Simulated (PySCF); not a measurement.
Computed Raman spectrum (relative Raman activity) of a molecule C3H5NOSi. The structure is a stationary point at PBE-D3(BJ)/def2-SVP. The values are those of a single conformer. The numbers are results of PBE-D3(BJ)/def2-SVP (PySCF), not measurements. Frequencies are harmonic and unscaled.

Lines under 2 % of the strongest are left out, and lines within 2 cm⁻¹ are merged.

ν (cm⁻¹): 102 (vw), 391 (w), 638 (w), 649 (vw), 683 (vw), 692 (vw), 850 (w), 933 (w), 1231 (w), 1372 (w), 1621 (w), 2186 (vs), 2192 (m), 2317 (m), 3061 (m), 3073 (vs), 3160 (m) (against the strongest line: vs over 80 %, s over 45 %, m over 15 %, w over 4 %, vw less)

Question: Pick the molecule that these values belong to.
(A) C1=CO[SiH2]C=N1
(B) O=C[Si@H]1C=NC1
(C) C=C[SiH2]OC#N
(D) O=CC1=NC[SiH2]1

Answer: C, C=C[SiH2]OC#N
